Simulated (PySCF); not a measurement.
Gas-phase reaction: 2 H2S ⇌ H2S2 + 2 H

Method: PySCF energies plus ideal-gas RRHO corrections (1 bar). † marks an energy on the PBE0/def2-TZVP geometry and frequencies. MP2 freezes the core. Open shells (unrestricted): H (multiplicity 2); the rest are closed-shell singlets. B3LYP is the form with VWN-RPA correlation. No R ln 2 is added for the mirror-image form of H2S2. MP2 isn't extrapolated to the basis-set limit; its ΔH°(298 K) is 475.8 kJ in def2-SVP and 472.3 kJ in def2-TZVPP. The harmonic model lacks anharmonicity and excited electronic states, which grow with temperature; levels with a mode under 35 cm⁻¹ are left out. Internal rotation in H2S2 is treated as a harmonic vibration of one conformer, which makes the entropy rough.

ΔH° and ΔS° at 298 K: B3LYP/def2-TZVP† 495 kJ, 69 J/K; BLYP/def2-TZVP† 487 kJ, 69 J/K; MP2/def2-SVP† 476 kJ, 69 J/K.

### Question
With the heat capacities included, give log10 K (1 bar) at 500, 600, 1400, 1600, 2000 K from B3LYP/def2-TZVP†, BLYP/def2-TZVP†, MP2/def2-SVP†.

### Answer
```
T (K)  B3LYP/def2-TZVP†  BLYP/def2-TZVP†  MP2/def2-SVP†
-----  ----------------  ---------------  -------------
500               -48.0            -47.1          -46.0
600               -39.3            -38.5          -37.6
1400              -13.9            -13.6          -13.2
1600              -11.5            -11.2          -10.9
2000               -8.1             -7.9           -7.6
```
